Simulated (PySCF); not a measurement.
Gas-phase reaction: AlCl3 + 2 AlH3 → 3 AlH2Cl

Computed with PySCF (xtb for GFN2) and rigid-rotor harmonic-oscillator thermochemistry at 1 bar. † marks an energy on the PBE0/def2-TZVP geometry and frequencies; other levels use their own. MP2 and CCSD(T) freeze the core. All species are closed-shell singlets. B3LYP is the form with VWN-RPA correlation. AlH3, AlH2Cl: computed as isolated molecules; such fragments, hydroxides, amides, oligomers or adducts are transient or little studied in the gas. MP2 isn't extrapolated to the basis-set limit. CCSD(T) isn't extrapolated to the basis-set limit.

```
level              ΔH°(298 K), kJ
-----------------  --------------
B3LYP/def2-TZVP†              -28
BLYP/def2-TZVP†               -30
CCSD(T)/def2-SVP†             ___
GFN2-xTB                      ___
M06-2X/def2-TZVP†             -28
MP2/def2-SVP†                 -20
PBE0/def2-QZVP†               -27
r2SCAN/def2-TZVP†             ___
LDA/def2-TZVP†                ___
```

**Question.** Fill in the missing entries.

**Answer.** 
- CCSD(T)/def2-SVP†, ΔH°(298 K), kJ: -22
- GFN2-xTB, ΔH°(298 K), kJ: -82
- r2SCAN/def2-TZVP†, ΔH°(298 K), kJ: -24
- LDA/def2-TZVP†, ΔH°(298 K), kJ: -27
